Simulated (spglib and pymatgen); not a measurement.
Film: CaCu3O4, Pm-3n (No. 223), a = b = c = 5.5418 Å, α = β = γ = 90.00°.

Substrate: Cu, Fm-3m (No. 225), a = b = c = 3.5774 Å, α = β = γ = 90.00°; face (110).

Question: Find a small coincidence cell for low-index faces of CaCu3O4 on Cu (110), and its misfit.

Answer: This is not unique; one that fits is lattice matching after Zur and McGill, cells up to 250 Å², about 3 % in length and 1 % in angle, strain as put on the film; geometry alone, chemistry at the interface ignored.

```
film face  film meshes  substrate meshes  area (Å²)  side 1 (Å)  side 2 (Å)  angle (°)  strain 1 (%)  strain 2 (%)
---------  -----------  ----------------  ---------  ----------  ----------  ---------  ------------  ------------
(001)                7                25      226.2       12.65       18.07       82.0          +2.1          +3.1
(110)                4                19      171.9       11.03       15.59       90.0          -0.5          -0.5
(111)             none                 –          –           –           –          –             –             –
(211)                3                25      226.2       12.65       18.07       82.0          +2.1          -1.7
```

Cu: Structure: Materials Project mp-30, relaxed with DFT.

Coordinates from mp-1147653 of the Materials Project (computed, not measured). By spglib and pymatgen, symprec 0.01 Å.
